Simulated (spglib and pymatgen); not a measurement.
**YNiB₄ in I4/mmm**

Space group I4/mmm (No. 139); a = b = 7.5436 Å, c = 8.5326 Å, α = β = γ = 90.00°

```tsv
atom	site	symmetry	x	y	z
Y	4e	4mm	0.0000	0.0000	0.2024
Y	4d	-4m2	0.0000	0.5000	0.2500
Ni	8j	m2m.	0.0000	0.2287	0.5000
B	16l	m..	0.1118	0.2753	0.0000
B	16m	..m	0.2667	0.2667	0.1528
```

Question: How many optical modes are there at Γ, of which symmetry, and which show in IR and Raman spectra?

Answer: Point group 4/mmm, 24 atoms in the primitive cell, 72 modes. Γ = 6A1g + 4A2g + 5B1g + 5B2g + 8Eg + 2A1u + 6A2u + 3B1u + 3B2u + 11Eu. Acoustic: A2u + Eu. IR active: 5A2u + 10Eu. Raman active: 6A1g + 5B1g + 5B2g + 8Eg. Silent: 4A2g + 2A1u + 3B1u + 3B2u. (Labels as in phonopy's character tables, standard setting.)

The structure is the DFT-relaxed one (GGA, GGA+U or r2SCAN) of Materials Project entry mp-1190178. (spglib and pymatgen; tolerance 0.01 Å.)
